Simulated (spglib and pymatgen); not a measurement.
# CaTi2MnO6: a form to analyse

Space group P4₂mc (No. 105); a = b = 7.5989 Å, c = 7.7109 Å, α = β = γ = 90.00°

| atom | site | symmetry | x | y | z |
|---|---|---|---|---|---|
| Ca | 2b | 2mm. | 0.5000 | 0.5000 | 0.0490 |
| Ca | 2a | 2mm. | 0.0000 | 0.0000 | 0.4982 |
| Ti | 8f | 1 | 0.2570 | 0.2452 | 0.2823 |
| Mn | 2c | 2mm. | 0.0000 | 0.5000 | 0.0750 |
| Mn | 2c | 2mm. | 0.5000 | 0.0000 | 0.0203 |
| O | 4e | .m. | 0.3031 | 0.5000 | 0.3017 |
| O | 4d | .m. | 0.0000 | 0.2968 | 0.3255 |
| O | 4d | .m. | 0.1967 | 0.0000 | 0.2323 |
| O | 4e | .m. | 0.5000 | 0.2103 | 0.2017 |
| O | 8f | 1 | 0.1987 | 0.3010 | 0.0164 |

Primitive lattice vectors (Å):
```
7.5989  0.0000  0.0000
0.0000  7.5989  0.0000
0.0000  0.0000  7.7109
```

### Question
Give the reciprocal lattice vectors (with 2π) and the volume of the Brillouin zone.

### Answer
rows in 1/Å:
```
0.8269  0.0000  0.0000
0.0000  0.8269  0.0000
0.0000  0.0000  0.8148
```

Zone volume 0.5571 Å⁻³.

### Question
How many irreducible k-points remain of a Γ-centred 3×3×3 mesh, with time reversal?

### Answer
6 of 27.

Coordinates from mp-1194928 of the Materials Project (computed, not measured). (spglib and pymatgen; tolerance 0.01 Å.)
